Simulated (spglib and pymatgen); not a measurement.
An unreduced description of a crystal follows.

```
CELL_PARAMETERS angstrom
     -1.75908    -1.75908     4.60170
      1.75908    -1.75908     4.60170
      0.00000     0.00000     9.20341
ATOMIC_POSITIONS crystal
  B  0.55989 0.86658 0.63345
  B  0.55989 0.86658 0.33393
  Co 0.05989 0.36658 0.73369
  Co 0.05989 0.36658 0.23369
  Er 0.55989 0.86658 0.98369
```

Problem. What is the symmetry of this crystal? Give space group, standard cell and sites.

Solution. Tetragonal, point group 4/mmm, Pearson symbol tI10; the primitive cell holds 5 atoms. Sites, in one of the equivalent choices of origin:

Space group I4/mmm (No. 139); a = 3.518 Å, b = 3.518 Å, c = 9.203 Å, α = 90.00°, β = 90.00°, γ = 90.00°

```tsv
atom	site	symmetry	x	y	z
Er	2a	4/mmm	0.0000	0.0000	0.0000
Co	4d	-4m2	0.0000	0.5000	0.2500
B	4e	4mm	0.0000	0.0000	0.3502
```

Structure: Materials Project mp-568509, relaxed with DFT. (spglib and pymatgen; tolerance 0.01 Å.)
